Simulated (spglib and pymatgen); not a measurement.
Tb2AlCo2 in Immm

Space group Immm (No. 71); a = 4.0204 Å, b = 5.4417 Å, c = 8.3396 Å, α = 90.00°, β = 90.00°, γ = 90.00°

```csv
atom,site,symmetry,x,y,z
Tb,4j,mm2,0.0000,0.5000,0.2044
Al,2a,mmm,0.0000,0.0000,0.0000
Co,4h,m2m,0.0000,0.2221,0.5000
```

Q: Do the factor-group analysis of the Γ-point phonons.

A: Point group mmm, 5 atoms in the primitive cell, 15 modes. Γ = 2Ag + B1g + B2g + 2B3g + 3B1u + 3B2u + 3B3u. Acoustic: B1u + B2u + B3u. IR active: 2B1u + 2B2u + 2B3u. Raman active: 2Ag + B1g + B2g + 2B3g. Silent: none. (Labels as in phonopy's character tables, standard setting.)

Coordinates from mp-13432 of the Materials Project (computed, not measured). (spglib and pymatgen; tolerance 0.01 Å.)
